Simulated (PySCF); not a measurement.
Gas-phase reaction: N2O = N2 + O

Energies from PySCF, thermal terms from the rigid-rotor harmonic-oscillator model, ideal gas at 1 bar. The comparison is the NASA 1993 polynomial table, which mixes measured and estimated data. † marks an energy on the PBE0/def2-TZVP geometry and frequencies; other levels use their own. MP2 and CCSD(T) freeze the core. 6-31G* has spherical d functions here. Open shells (unrestricted): O (multiplicity 3, electronic degeneracy 9); the rest are closed-shell singlets. Spin-orbit splitting is ignored; it lowers the true energy and changes the entropy of O. B3LYP is the form with VWN-RPA correlation. MP2 isn't extrapolated to the basis-set limit; its ΔH°(298 K) is 180.2 kJ in def2-SVP and 199.5 kJ in def2-TZVPP. CCSD(T) isn't extrapolated to the basis-set limit; its ΔH°(298 K) is 128.3 kJ in def2-SVP and 143.7 kJ in def2-TZVPP. The harmonic model lacks anharmonicity and excited electronic states, which grow with temperature; levels with a mode under 35 cm⁻¹ are left out.

| level | ΔH°(298 K), kJ | minus table | ΔG°(1000 K), kJ |
|---|---|---|---|
| table | 167.6 | - | 31.7 |
| B3LYP/def2-TZVP† | 184.6 | 17.0 | 47.1 |
| CCSD(T)/def2-SVP† | 128.3 | -39.3 | -9.2 |
| CCSD(T)/def2-TZVPP† | 143.7 | -23.9 | 6.2 |
| HF/6-31G* | -134.8 | -302.4 | -273.3 |
| MP2/def2-TZVPP† | 199.5 | 31.9 | 62.0 |
| PBE0/def2-SVP† | 217.2 | 49.6 | 79.8 |
| PBE0/def2-TZVP | 201.6 | 34.0 | 64.1 |
| LDA/def2-TZVP† | 386.2 | 218.6 | 248.7 |
